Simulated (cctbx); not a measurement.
# A disordered crystal of nominal YScSi2Ru

Cell a = 10.2690 Å, b = 4.1110 Å, c = 9.8280 Å, α = 90.00°, β = 118.74°, γ = 90.00°; space group C2/m (no. 12); nominal formula YScSi2Ru.

Simulated single-crystal data (cctbx): synchrotron X-rays, λ = 0.4959 Å, to d = 0.84 Å, 50 % of the full sphere, strongest reflection 40000 counts, noise from counting, a 4 % proportional error and a noise floor of 15 counts (s.d.); no absorption.

With every site full:

```text
Rint 0.028, 328 unique reflections to 0.84 A
cycle     R1     wR2    GooF  max shift (A)
   1  0.1396  0.3554   8.255   0.01158
   2  0.0467  0.1428   3.318   0.00008
final R1 0.0466 wR2 0.1428 GooF 3.318  parameters 30  data/parameter 10.9
atom        x        y        z      Ueq    occ   su(xyz)  su(Uiso or U11)
Ru1    0.72671  0.50000  0.38008   0.0140  1.000  0.00019  0.0011
Y1     0.67844  0.00000  0.10473   0.0071  1.000  0.00018  0.0010
Sc2    0.00386  0.50000  0.66765  -0.0079  1.000  0.00030  0.0015  NPD
Si1    0.85337  0.00000  0.42895   0.0138  1.000  0.00069  0.0027
Si2    0.01209  0.00000  0.87793   0.0162  1.000  0.00072  0.0030
difference map: max 3.36 min -1.59 rms 0.47
Q1    0.0319  0.5000  0.6974    4    3.47  0.30 A from Sc2
Q2    0.1941  0.5000  0.1209    4    1.87  0.16 A from Y1
Q3    0.1340  0.0000  0.7347    4    1.20  1.67 A from Si1
Q4    0.0166  0.0000  0.8805    4    1.18  0.04 A from Si2
Q5    0.0974  0.0000  0.6446    4    1.08  1.06 A from Si1
Q6    0.1452  0.5000  0.9453    4    1.07  1.43 A from Y1
```

With the occupancies of the suspect sites free, each still typed as its main element:

```text
Rint 0.028, 328 unique reflections to 0.84 A
cycle     R1     wR2    GooF  max shift (A)
   1  0.1184  0.3135   7.307   0.00600
   8  0.0158  0.0399   0.930   0.00006
final R1 0.0158 wR2 0.0398 GooF 0.929  parameters 32  data/parameter 10.2
atom        x        y        z      Ueq    occ   su(xyz)  su(Uiso or U11)
Ru1    0.72668  0.50000  0.37997   0.0102  0.888  0.00005  0.0003
Y1     0.67859  0.00000  0.10468   0.0094  1.000  0.00005  0.0003
Sc2    0.00398  0.50000  0.66802   0.0061  1.234  0.00008  0.0005
Si1    0.85285  0.00000  0.42921   0.0156  1.000  0.00019  0.0008
Si2    0.01272  0.00000  0.87777   0.0172  1.000  0.00019  0.0009
su of occupancy Ru1: 0.004
su of occupancy Sc2: 0.006
difference map: max 0.79 min -0.55 rms 0.15
Q1    0.1466  0.0000  0.2145    4    0.81  1.43 A from Ru1
Q2    0.2470  0.5000  0.1945    4    0.55  0.82 A from Y1
Q3    0.0243  0.0000  0.0981    4    0.55  0.54 A from Si2
Q4    0.0345  0.1429  0.7354    8    0.50  1.58 A from Sc2
Q5    0.1024  0.0000  0.6448    4    0.49  1.03 A from Si1
Q6    0.2203  0.2612  0.1303    8    0.48  1.05 A from Y1
```

**Question.** What is the disorder?

X-rays count electrons. Ru1 refines to 0.888(0.004), or 39.1 electrons; the site truly holds 0.8 Ru and 0.2 Sc, 39.4 electrons, which is 0.895 of Ru; Sc2 refines to 1.234(0.006), or 25.9 electrons; the site truly holds 0.8 Sc and 0.2 Ru, 25.6 electrons, which is 1.219 of Sc. A value under 1 can't tell vacancies from a lighter guest, and one over 1 needs a heavier guest; chemistry or a second radiation must settle which. Occupancy correlates with U and the scale, and the two elements' form factors differ in shape, so the match is approximate.

Freeing them takes R1 from 0.0466 to 0.0158 and GooF from 3.32 to 0.93.

This is a model crystal, built by substitution and not relaxed, with assumed displacement parameters.

Wall times of the underlying runs (cctbx, YScSi2Ru), all on 1 thread of Arm Neoverse V2, shared host:

| run | wall time |
| --- | --- |
| refinement (altered settings) | 0.45 s |
| refinement | 0.81 s |

[Middle refinement cycles are left out of these outputs.]

[Logs are printed without paths, hosts, clocks, repeated set-up lines and the standing remarks that a program may print on its own settings, such as how far it seeks lower states.]
